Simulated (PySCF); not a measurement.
Gas-phase reaction: Si2C + C3H8 + 2 CH3Cl ⇌ 2 SiHCl + 2 C3H6 (cyclic)

Method: PySCF energies (xtb for GFN2) plus ideal-gas RRHO corrections (1 bar). S°(298 K) at PBE0/def2-TZVP differs from the NASA 1993 table for Si2C (+23 J/mol/K); whether the harmonic model or the table's entry is off was not settled. † marks an energy on the PBE0/def2-TZVP geometry and frequencies; other levels use their own. MP2 and CCSD(T) freeze the core. 6-31G* has spherical d functions here. All species are closed-shell singlets. B3LYP is the form with VWN-RPA correlation. SiHCl: computed as isolated molecules; such fragments, hydroxides, amides, oligomers or adducts are transient or little studied in the gas. MP2 isn't extrapolated to the basis-set limit; its ΔH°(298 K) is -69.7 kJ in def2-SVP and -57.0 kJ in def2-TZVPP. CCSD(T) isn't extrapolated to the basis-set limit; its ΔH°(298 K) is -74.2 kJ in def2-SVP and -61.7 kJ in def2-TZVPP. The harmonic model lacks anharmonicity and excited electronic states, which grow with temperature; levels with a mode under 35 cm⁻¹ are left out. Internal rotation in C3H8 is treated as a harmonic vibration of one conformer, which makes the entropy rough. Warning, large T1 diagnostic: Si2C (CCSD(T)/def2-SVP†). Warning, point group unlike the PBE0 one: Si2C (B3LYP/6-31G*, GFN2-xTB, HF/6-31G*).

ΔH° and ΔS° at 298 K: B3LYP/6-31G* -46 kJ, -16 J/K; CCSD(T)/def2-SVP† -74 kJ, -25 J/K; CCSD(T)/def2-TZVPP† -62 kJ, -25 J/K; GFN2-xTB -323 kJ, -22 J/K; HF/6-31G* -85 kJ, -15 J/K; MP2/def2-SVP† -70 kJ, -25 J/K.

Question: With the heat capacities included, give log10 K (1 bar) at 600, 1000, 1400, 1600, 2500 K from B3LYP/6-31G*, CCSD(T)/def2-SVP†, CCSD(T)/def2-TZVPP†, GFN2-xTB, HF/6-31G*, MP2/def2-SVP†.

Answer: 
```tsv
T (K)	B3LYP/6-31G*	CCSD(T)/def2-SVP†	CCSD(T)/def2-TZVPP†	GFN2-xTB	HF/6-31G*	MP2/def2-SVP†
600	3.2	5.2	4.1	26.9	6.5	4.8
1000	1.6	2.7	2.0	15.7	3.6	2.4
1400	0.9	1.7	1.2	10.9	2.3	1.5
1600	0.8	1.4	1.0	9.4	2.0	1.2
2500	0.3	0.6	0.4	5.7	1.0	0.5
```
